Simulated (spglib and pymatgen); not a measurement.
An unreduced description of a crystal follows.

```cif
data_Ge2LuMn6Sn4
_chemical_formula_sum 'Ge2 Lu1 Mn6 Sn4'
_space_group_name_H-M_alt 'P 1'
_space_group_IT_number 1
_cell_length_a 8.63730
_cell_length_b 5.33577
_cell_length_c 10.15250
_cell_angle_alpha 74.765
_cell_angle_beta 148.294
_cell_angle_gamma 90.000
loop_
_space_group_symop_operation_xyz
  'x, y, z'
loop_
_atom_site_label
_atom_site_type_symbol
_atom_site_fract_x
_atom_site_fract_y
_atom_site_fract_z
_atom_site_occupancy
Ge1 Ge 0.59250 0.62805 0.77666 1
Ge2 Ge 0.25917 0.29472 0.44333 1
Lu1 Lu 0.92583 0.96138 0.10999 1
Mn1 Mn 0.15849 0.46138 0.10999 1
Mn2 Mn 0.19317 0.96138 0.60999 1
Mn3 Mn 0.65849 0.46138 0.60999 1
Mn4 Mn 0.19317 0.46138 0.60999 1
Mn5 Mn 0.69317 0.46138 0.10999 1
Mn6 Mn 0.65849 0.96138 0.60999 1
Sn1 Sn 0.59312 0.96138 0.10999 1
Sn2 Sn 0.75917 0.29472 0.44333 1
Sn3 Sn 0.09250 0.62805 0.77666 1
Sn4 Sn 0.25854 0.96138 0.10999 1
```

### Question
What is the symmetry of this crystal? Give space group, standard cell and sites.

### Answer
Hexagonal, point group 6/mmm, Pearson symbol hP13; the primitive cell holds 13 atoms. Sites, in one of the equivalent choices of origin:

Space group P6/mmm (No. 191); a = 5.3358 Å, b = 5.3358 Å, c = 8.6373 Å, α = 90.00°, β = 90.00°, γ = 120.00°

| atom | site | symmetry | x | y | z |
|---|---|---|---|---|---|
| Lu | 1a | 6/mmm | 0.0000 | 0.0000 | 0.0000 |
| Mn | 6i | 2mm | 0.5000 | 0.5000 | 0.2327 |
| Sn | 2d | -6m2 | 0.3333 | 0.6667 | 0.5000 |
| Sn | 2e | 6mm | 0.0000 | 0.0000 | 0.3327 |
| Ge | 2c | -6m2 | 0.3333 | 0.6667 | 0.0000 |

The structure is the DFT-relaxed one (GGA, GGA+U or r2SCAN) of Materials Project entry mp-1210833. Analysis: spglib and pymatgen, 0.01 Å.
